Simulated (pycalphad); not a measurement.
All values are pycalphad results on the COST 507 light-alloy database (1999) (1 atm), not direct measurements. The data set is of 1999 and partly superseded. Kinetics are ignored, which matters at the lower temperatures.

## Ti-0.62Ta (at.%): equilibrium cooling sequence

| T (°C) | phases above | phases below |
|---|---|---|
| 1676.0 | LIQUID | BCC_A2 + LIQUID |
| 1673.0 | BCC_A2 + LIQUID | BCC_A2 |
| 872.1 | BCC_A2 | BCC_A2 + HCP_A3 |
| 856.3 | BCC_A2 + HCP_A3 | HCP_A3 |

Changes were sought between steps of 100 K, so a narrower field can be missed.

BCC_A2 is bcc; HCP_A3 is hcp.
